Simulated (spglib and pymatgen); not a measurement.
The cell below is in an arbitrary setting: basis, origin, orientation and order of atoms are not standard.

```
V6O13
1.0
    7.83858     1.83423    -9.94138
    5.95509     1.83423     0.00000
    5.95509    -1.83423     0.00000
O V
13 6
Direct
  0.79500   0.92915   0.95145
  0.20320   0.13785   0.56835
  0.40140   0.08295   0.71165
  0.20380   0.45705   0.88815
  0.00620   0.83115   0.06465
  0.61260   0.98495   0.82485
  0.58990   0.69185   0.50905
  0.79660   0.61305   0.63695
  0.61100   0.30105   0.13935
  0.81770   0.22225   0.26725
  0.00770   0.53925   0.77425
  0.20440   0.77625   0.20795
  0.39990   0.37485   0.00205
  0.84000   0.73285   0.80015
  0.20250   0.31125   0.74105
  0.20510   0.60285   0.03525
  0.56760   0.18125   0.97615
  0.83980   0.03145   0.09855
  0.56780   0.88265   0.67775
```

Q: Find the space group, the conventional cell and the occupied Wyckoff positions.

A: Monoclinic, point group 2/m, Pearson symbol mS38; the primitive cell holds 19 atoms. Sites, in one of the equivalent choices of origin:

Space group C2/m (No. 12); a = 11.9102 Å, b = 3.6685 Å, c = 10.1182 Å, α = γ = 90.00°, β = 100.73°

| atom | site | symmetry | x | y | z |
|---|---|---|---|---|---|
| V | 4i | m | 0.2896 | 0.0000 | 0.6360 |
| V | 4i | m | 0.4120 | 0.0000 | 0.3638 |
| V | 4i | m | 0.3529 | 0.0000 | 0.0013 |
| O | 4i | m | 0.3861 | 0.0000 | 0.1961 |
| O | 4i | m | 0.1765 | 0.5000 | 0.1976 |
| O | 4i | m | 0.0633 | 0.5000 | 0.4088 |
| O | 4i | m | 0.1209 | 0.0000 | 0.6139 |
| O | 4i | m | 0.2488 | 0.0000 | 0.4072 |
| O | 2b | 2/m | 0.0000 | 0.5000 | 0.0000 |
| O | 4i | m | 0.1802 | 0.0000 | 0.0006 |

Structure: Materials Project mp-18896, relaxed with DFT. By spglib and pymatgen, symprec 0.01 Å.
